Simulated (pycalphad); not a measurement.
All values are pycalphad results on the COST 507 light-alloy database (1999) (1 atm), not direct measurements. These are 1990s assessments: newer ones move some temperatures and phases. Diffusion is slow at the low end, where real alloys seldom reach equilibrium.

# Cu-11.05Al (at.%): equilibrium cooling sequence

```csv
T (°C),phases above,phases below
1070.7,LIQUID,FCC_A1 + LIQUID
1067.0,FCC_A1 + LIQUID,FCC_A1
```

Changes were sought between steps of 50 K, so a narrower field can be missed.

FCC_A1 is fcc.
